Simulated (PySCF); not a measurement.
GeH3O4, SMILES [OH][Ge]([OH])([O])[OH] (connectivity only; charge and spin as stated), charge -1, multiplicity 1. Atoms are numbered in the order given.

```xyz
8

O     -1.4040     1.1106     0.2293
Ge    -0.1058     0.0510     0.0337
O     -0.4049    -1.2651    -1.2003
O      1.4693     0.8527    -0.4948
O      0.5760    -0.9137     1.4237
H     -1.2541    -1.0553    -1.6071
H      1.2580     1.7768    -0.6726
H      1.4901    -0.6294     1.5387
```
Charge -1, spin multiplicity 1.

The structure is a stationary point at B3LYP-D3(BJ)/def2-SVPD. The spin state was assumed, not searched. The isomer is the one that the SMILES or the coordinates give; other isomers of the formula were not compared. Other conformers were not sampled.

These are B3LYP/def2-SVPD run with PySCF values and carry that method's errors.

ESP charges are fitted to the potential on shells at 1.4 to 2.0 van der Waals radii. Atomic charges (e):

```tsv
atom	IAO	ESP fit
O1	-0.98	-0.92
Ge2	1.42	1.11
O3	-0.82	-0.73
O4	-0.83	-0.79
O5	-0.82	-0.76
H6	0.34	0.34
H7	0.34	0.36
H8	0.34	0.38
```
